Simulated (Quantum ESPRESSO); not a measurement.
## GdLuAl4: parallel moments in the primitive cell

Aim: the moments that GdLuAl4 holds when they start parallel.

Calculated with Quantum ESPRESSO 7.5; PBE; plane waves with SSSP 1.3 efficiency PBE potentials, no spin-orbit coupling.

## Step 1: The structure

Symmetry: F-43m, No. 216, cubic system. Conventional cell: a = 7.829 Å, b = 7.829 Å, c = 7.829 Å, α = 90.00°, β = 90.00°, γ = 90.00°. Gd has 12 Al at 3.25 Å and 4 Lu at 3.39 Å nearest. Nearest to Lu lie 12 Al at 3.25 Å and 4 Gd at 3.39 Å. Nearest to Al lie 6 Al at 2.77 Å and 3 Lu at 3.25 Å and 3 Gd at 3.25 Å. Farther neighbours are not listed.

The cell comes from Materials Project 2023-11-01, a database of computed structures, and need not be the stable phase.

## Step 2: Start 1: ferro +

The signs are those of the starting moments on the seeded atoms, the atoms that are given a moment.

ASE passes magmoms on as starting_magnetization. pw.x reads values of 1 or more as Bohr magnetons; where all are smaller, it reads them as fractions of the valence charge.

pw.py

```python
from ase import Atoms
from ase.calculators.espresso import Espresso, EspressoProfile

atoms = Atoms(['Gd', 'Lu', 'Al', 'Al', 'Al', 'Al'],
    cell=[[0.0, 3.914336, 3.914336],
         [3.914336, 0.0, 3.914336],
         [3.914336, 3.914336, 0.0]],
    scaled_positions=[[0.75, 0.75, 0.75],
         [0.0, 0.0, 0.0],
         [0.37496133, 0.37496133, 0.37496133],
         [0.875116, 0.37496133, 0.37496133],
         [0.37496133, 0.37496133, 0.875116],
         [0.37496133, 0.875116, 0.37496133]],
    pbc=True,
    magmoms=[7.0, 0.0, 0.0, 0.0, 0.0, 0.0])
input_data = {
    'control': {'calculation': 'scf', 'prefix': 'pwscf', 'outdir': './tmp', 'disk_io': 'nowf', 'tprnfor': True, 'tstress': True},
    'system': {'ecutwfc': 50.0, 'ecutrho': 400.0, 'nbnd': 41, 'occupations': 'smearing', 'smearing': 'fd', 'degauss': 0.00734986, 'nspin': 2},
    'electrons': {'conv_thr': 1.2e-08, 'electron_maxstep': 150, 'mixing_beta': 0.3, 'startingwfc': 'random', 'mixing_mode': 'local-TF'},
}
atoms.calc = Espresso(
    profile=EspressoProfile(command='mpirun -n 2 pw.x -nk 2', pseudo_dir='pseudo'),
    pseudopotentials={'Lu': 'Lu.paw.z_25.atompaw.wentzcovitch.v1.2.upf', 'Al': 'Al.pbe-n-kjpaw_psl.1.0.0.UPF', 'Gd': 'Gd.paw.z_18.atompaw.wentzcovitch.v1.2.upf'},
    input_data=input_data,
    kpts=(6, 6, 6),
    koffset=(0, 0, 0))
energy = atoms.get_potential_energy(force_consistent=True)
print(f'free energy: {energy:.6f} eV')
print('site moments (muB):', atoms.get_magnetic_moments().round(3))
```

espresso.pwi

```
&CONTROL
   calculation      = 'scf'
   tstress          = .true.
   tprnfor          = .true.
   outdir           = './tmp'
   prefix           = 'pwscf'
   disk_io          = 'nowf'
   pseudo_dir       = 'pseudo'
/
&SYSTEM
   nbnd             = 41
   ecutwfc          = 50.0
   ecutrho          = 400.0
   occupations      = 'smearing'
   degauss          = 0.00734986
   smearing         = 'fd'
   nspin            = 2
   starting_magnetization(1) = 7.0
   starting_magnetization(2) = 0.0
   starting_magnetization(3) = 0.0
   ntyp             = 3
   nat              = 6
   ibrav            = 0
/
&ELECTRONS
   electron_maxstep = 150
   conv_thr         = 1.2e-08
   mixing_mode      = 'local-TF'
   mixing_beta      = 0.3
   startingwfc      = 'random'
/
&IONS
/
&CELL
/
&FCP
/
&RISM
/
ATOMIC_SPECIES
Gd  157.25 Gd.paw.z_18.atompaw.wentzcovitch.v1.2.upf
Lu  174.9668 Lu.paw.z_25.atompaw.wentzcovitch.v1.2.upf
Al  26.9815385 Al.pbe-n-kjpaw_psl.1.0.0.UPF

K_POINTS automatic
6 6 6  0 0 0

CELL_PARAMETERS angstrom
0.00000000000000 3.91433600000000 3.91433600000000
3.91433600000000 0.00000000000000 3.91433600000000
3.91433600000000 3.91433600000000 0.00000000000000

ATOMIC_POSITIONS angstrom
Gd  5.8715040000 5.8715040000 5.8715040000  
Lu  0.0000000000 0.0000000000 0.0000000000  
Al  2.9354492653 2.9354492653 2.9354492653  
Al  2.9354492653 4.8932226956 4.8932226956  
Al  4.8932226956 4.8932226956 2.9354492653  
Al  4.8932226956 2.9354492653 4.8932226956
```

Run with:

```console
$ OMP_NUM_THREADS=1 python3 pw.py > pw.log
```

What it wrote:

```text
free energy: -26155.585746 eV
site moments (muB): [ 7.134e+00  4.700e-02 -6.000e-03 -6.000e-03 -6.000e-03 -6.000e-03]

--- espresso.pwo ---
Program PWSCF v.7.5 starts

Warning: card &CELL ignored
Warning: card &FCP ignored
Warning: card &RISM ignored

     file Gd.paw.z_18.atompaw.wentzcovitch.v1.2.upf: wavefunction(s)  6S 0P 5D 0D 4F 0F renormalized
     file Lu.paw.z_25.atompaw.wentzcovitch.v1.2.upf: wavefunction(s)  6S 0P 5D 0D 0F renormalized
     file Al.pbe-n-kjpaw_psl.1.0.0.UPF: wavefunction(s)  3S 3P renormalized
     Message from routine setup:
     using ibrav=0 with symmetry is DISCOURAGED, use correct ibrav instead

     K-points division:     npool     =       2
     Subspace diagonalization in iterative solution of the eigenvalue problem:

     G-vector sticks info
     --------------------
     sticks:   dense  smooth     PW     G-vecs:    dense   smooth      PW
     Sum        3025    1507    433               109267    38781    5985

     Using Slab Decomposition

     bravais-lattice index     =            0
     lattice parameter (alat)  =      10.4610  a.u.
     unit-cell volume          =     809.4703 (a.u.)^3
     number of atoms/cell      =            6
     number of atomic types    =            3
     number of electrons       =        55.00
     number of Kohn-Sham states=           41
     kinetic-energy cutoff     =      50.0000  Ry
     charge density cutoff     =     400.0000  Ry
     scf convergence threshold =      1.2E-08
     mixing beta               =       0.3000
     number of iterations used =            8  local-TF  mixing
     Exchange-correlation= SLA  PW   PBX  PBC
                           (   1   4   3   4   0   0   0)

     celldm(1)=  10.460970  celldm(2)=   0.000000  celldm(3)=   0.000000
     celldm(4)=   0.000000  celldm(5)=   0.000000  celldm(6)=   0.000000

     crystal axes: (cart. coord. in units of alat)
               a(1) = (   0.000000   0.707107   0.707107 )
               a(2) = (   0.707107   0.000000   0.707107 )
               a(3) = (   0.707107   0.707107   0.000000 )

     reciprocal axes: (cart. coord. in units 2 pi/alat)
               b(1) = ( -0.707107  0.707107  0.707107 )
               b(2) = (  0.707107 -0.707107  0.707107 )
               b(3) = (  0.707107  0.707107 -0.707107 )

     PseudoPot. # 1 for Gd read from file:
     Gd.paw.z_18.atompaw.wentzcovitch.v1.2.upf
     Pseudo is Projector augmented-wave + core cor, Zval = 18.0
     Generated using ATOMPAW code
     Shape of augmentation charge: BESSEL
     Using radial grid of 1110 points,  8 beta functions with:
                l(1) =   0
                l(2) =   0
                l(3) =   1
                l(4) =   1
                l(5) =   2
                l(6) =   2
                l(7) =   3
                l(8) =   3
     Q(r) pseudized with 0 coefficients

     PseudoPot. # 2 for Lu read from file:
     Lu.paw.z_25.atompaw.wentzcovitch.v1.2.upf
     Pseudo is Projector augmented-wave + core cor, Zval = 25.0
     Generated using ATOMPAW code
     Shape of augmentation charge: BESSEL
     Using radial grid of 1118 points,  8 beta functions with:
                l(1) =   0
                l(2) =   0
                l(3) =   1
                l(4) =   1
                l(5) =   2
                l(6) =   2
                l(7) =   3
                l(8) =   3
     Q(r) pseudized with 0 coefficients

     PseudoPot. # 3 for Al read from file:
     Al.pbe-n-kjpaw_psl.1.0.0.UPF
     Pseudo is Projector augmented-wave + core cor, Zval =  3.0
     Generated using "atomic" code by A. Dal Corso  v.5.1
     Shape of augmentation charge: PSQ
     Using radial grid of 1135 points,  6 beta functions with:
                l(1) =   0
                l(2) =   0
                l(3) =   1
                l(4) =   1
                l(5) =   2
                l(6) =   2
     Q(r) pseudized with 0 coefficients

     atomic species   valence    mass     pseudopotential
     Gd               18.00   157.25000     Gd( 1.00)
     Lu               25.00   174.96680     Lu( 1.00)
     Al                3.00    26.98154     Al( 1.00)

     Starting magnetic structure
     atomic species   magnetization
     Gd              0.389
     Lu              0.000
     Al              0.000

     24 Sym. Ops. (no inversion) found

   Cartesian axes

     site n.     atom                  positions (alat units)
         1        Gd     tau(   1) = (   1.0606602   1.0606602   1.0606602  )
         2        Lu     tau(   2) = (   0.0000000   0.0000000   0.0000000  )
         3        Al     tau(   3) = (   0.5302754   0.5302754   0.5302754  )
         4        Al     tau(   4) = (   0.5302754   0.8839382   0.8839382  )
         5        Al     tau(   5) = (   0.8839382   0.8839382   0.5302754  )
         6        Al     tau(   6) = (   0.8839382   0.5302754   0.8839382  )

     number of k points=    16  Fermi-Dirac smearing, width (Ry)=  0.0073
                       cart. coord. in units 2pi/alat
        k(    1) = (   0.0000000   0.0000000   0.0000000), wk =   0.0046296
        k(    2) = (   0.1178511   0.1178511  -0.1178511), wk =   0.0370370
        k(    3) = (   0.2357023   0.2357023  -0.2357023), wk =   0.0370370
        k(    4) = (  -0.3535534  -0.3535534   0.3535534), wk =   0.0185185
        k(    5) = (   0.2357023   0.0000000  -0.0000000), wk =   0.0277778
        [... 11 further k-points ...]

     Dense  grid:   109267 G-vectors     FFT dimensions: (  72,  72,  72)

     Smooth grid:    38781 G-vectors     FFT dimensions: (  48,  48,  48)

     Generating pointlists ...
     new r_m :   0.2419 (alat units)  2.5301 (a.u.) for type    1
     new r_m :   0.2418 (alat units)  2.5299 (a.u.) for type    2
     new r_m :   0.2062 (alat units)  2.1569 (a.u.) for type    3

     Initial potential from superposition of free atoms

     starting charge      54.9819, renormalised to      55.0000
     Starting wfcs are random
     Checking if some PAW data can be deallocated...

     Self-consistent Calculation

     iteration #  1     ecut=    50.00 Ry     beta= 0.30
     Davidson diagonalization with overlap
     ethr =  1.00E-02,  avg # of iterations = 10.8

     total energy              =   -1921.02242499 Ry
     estimated scf accuracy    <       3.86755115 Ry

     total magnetization       =     4.99 Bohr mag/cell
     absolute magnetization    =     5.01 Bohr mag/cell

     iteration #  2     ecut=    50.00 Ry     beta= 0.30
     Davidson diagonalization with overlap
     ethr =  7.03E-03,  avg # of iterations =  1.6

     total energy              =   -1920.67419387 Ry
     estimated scf accuracy    <      29.97448398 Ry

     total magnetization       =     1.17 Bohr mag/cell
     absolute magnetization    =     1.27 Bohr mag/cell

     iteration #  3     ecut=    50.00 Ry     beta= 0.30
     Davidson diagonalization with overlap
     ethr =  7.03E-03,  avg # of iterations =  2.0

     total energy              =   -1922.26544104 Ry
     estimated scf accuracy    <       0.34272134 Ry

     total magnetization       =     7.55 Bohr mag/cell
     absolute magnetization    =     7.73 Bohr mag/cell

     [... further iterations left out ...]

     iteration # 15     ecut=    50.00 Ry     beta= 0.30
     Davidson diagonalization with overlap
     ethr =  6.02E-09,  avg # of iterations =  3.0

     total energy              =   -1922.40026269 Ry
     estimated scf accuracy    <       0.00000027 Ry

     total magnetization       =     7.42 Bohr mag/cell
     absolute magnetization    =     7.61 Bohr mag/cell

     iteration # 16     ecut=    50.00 Ry     beta= 0.30
     Davidson diagonalization with overlap
     ethr =  4.84E-10,  avg # of iterations =  2.8

     total energy              =   -1922.40026271 Ry
     estimated scf accuracy    <       0.00000007 Ry

     total magnetization       =     7.42 Bohr mag/cell
     absolute magnetization    =     7.61 Bohr mag/cell

     iteration # 17     ecut=    50.00 Ry     beta= 0.30
     Davidson diagonalization with overlap
     ethr =  1.33E-10,  avg # of iterations =  3.0

     total energy              =   -1922.40026274 Ry
     estimated scf accuracy    <       0.00000002 Ry

     total magnetization       =     7.42 Bohr mag/cell
     absolute magnetization    =     7.61 Bohr mag/cell

     iteration # 18     ecut=    50.00 Ry     beta= 0.30
     Davidson diagonalization with overlap
     ethr =  3.08E-11,  avg # of iterations =  3.0

     Magnetic moment per site  (integrated on atomic sphere of radius R)
     atom   1 (R=0.242)  charge= 16.0954  magn=  7.1343
     atom   2 (R=0.242)  charge= 23.2313  magn=  0.0470
     atom   3 (R=0.206)  charge=  1.5859  magn= -0.0065
     atom   4 (R=0.206)  charge=  1.5859  magn= -0.0065
     atom   5 (R=0.206)  charge=  1.5859  magn= -0.0065
     atom   6 (R=0.206)  charge=  1.5859  magn= -0.0065

     End of self-consistent calculation

     [... lines left out ...]
     the Fermi energy is    11.0682 ev

!    total energy              =   -1922.40026273 Ry
     total all-electron energy =     -3706.971389 Ry
     estimated scf accuracy    <       0.00000001 Ry
     smearing contrib. (-TS)   =      -0.00746284 Ry
     internal energy E=F+TS    =   -1922.39279989 Ry

     The total energy is F=E-TS. E is the sum of the following terms:
     one-electron contribution =    -650.35783716 Ry
     hartree contribution      =     316.70371138 Ry
     xc contribution           =     -75.58317644 Ry
     ewald contribution        =    -416.47069126 Ry
     one-center paw contrib.   =   -1096.68480641 Ry

     total magnetization       =     7.42 Bohr mag/cell
     absolute magnetization    =     7.61 Bohr mag/cell

     convergence has been achieved in  18 iterations

     Forces acting on atoms (cartesian axes, Ry/au):

     atom    1 type  1   force =     0.00000000    0.00000000   -0.00000000
     atom    2 type  2   force =    -0.00000000   -0.00000000    0.00000000
     atom    3 type  3   force =    -0.00040606   -0.00040606   -0.00040606
     atom    4 type  3   force =    -0.00040606    0.00040606    0.00040606
     atom    5 type  3   force =     0.00040606    0.00040606   -0.00040606
     atom    6 type  3   force =     0.00040606   -0.00040606    0.00040606

     Total force =     0.001407     Total SCF correction =     0.000007

     Computing stress (Cartesian axis) and pressure

          total   stress  (Ry/bohr**3)                   (kbar)     P=        1.93
   0.00001315  -0.00000000  -0.00000000            1.93       -0.00       -0.00
  -0.00000000   0.00001315  -0.00000000           -0.00        1.93       -0.00
  -0.00000000  -0.00000000   0.00001315           -0.00       -0.00        1.93

=------------------------------------------------------------------------------=
   JOB DONE.
=------------------------------------------------------------------------------=
```

It took 4.9 min on 2 MPI ranks of AMD EPYC 7R43, shared host; peak memory 1.4 GiB.

Spin moment in the atom's sphere by atom:

| atom | spin moment in the atom's sphere (μB) |
| --- | --- |
| Gd1 | 7.13 |
| Lu2 | 0.05 |
| Al3 | -0.01 |
| Al4 | -0.01 |
| Al5 | -0.01 |
| Al6 | -0.01 |

Read from the output:

```
smearing term TS       : 0.1015 eV
pressure               : 0.1934 GPa
magnetization          : 7.416 μB
absolute magnetization : 7.611 μB
final state            : ferromagnetic
```

(Continued in part 2 of 2.)

[Logs and program files are shortened in this print: banners, set-up blocks, solver, clock and traceback lines can be left out without a mark of their own.]

[Logs are printed without paths, hosts, clocks, repeated set-up lines and the standing remarks that a program may print on its own settings, such as how far it seeks lower states.]

[Hosts, paths, dates, database ids (printed as entryN), source tags and the programs' standing remarks are cut or masked in the printed files.]

[Where a cell is said to come from a database of computed structures, the database is the Materials Project.]
